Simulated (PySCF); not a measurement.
B(H)(NCO)(OH) (CH2BNO2), SMILES C(=NBO)=O. Heavy atoms are numbered as in [BH:1]([N:3]=[C:4]=[O:5])[OH:6]. Hydrogens are named by the atom that carries them.

The structure is a stationary point at B3LYP-D3(BJ)/def2-SVP. The values are those of a single conformer.

These are KT2/pcSseg-1 in PySCF values and carry that method's errors.

GIAO shieldings, no solvent; atoms alike by connectivity are averaged. δ = σ(ref) − σ: ¹¹B against BF3 (σ = 89.8 ppm); ¹H against TMS (σ = 31.47 ppm); ¹⁵N against NH3 (σ = 266.2 ppm); ¹³C against TMS (σ = 185.1 ppm); ¹⁷O against H2O (σ = 330.4 ppm), references at their B3LYP-D3(BJ)/def2-TZVP geometries, non-relativistic.

```tsv
atoms	nucleus	count	δ (ppm)
B1 (BH)	¹¹B	1	?
H on O6	¹H	1	5.21
H on B1	¹H	1	4.85
N3	¹⁵N	1	77.8
C4	¹³C	1	?
O6 (OH)	¹⁷O	1	168.1
O5	¹⁷O	1	?
```

Q: Complete the blanks. (Estimate from the structure and the level; the computed values follow.)

A: 
- C4, δ (ppm): 122.6
- O5, δ (ppm): 156.7
- B1 (BH), δ (ppm): 11.4
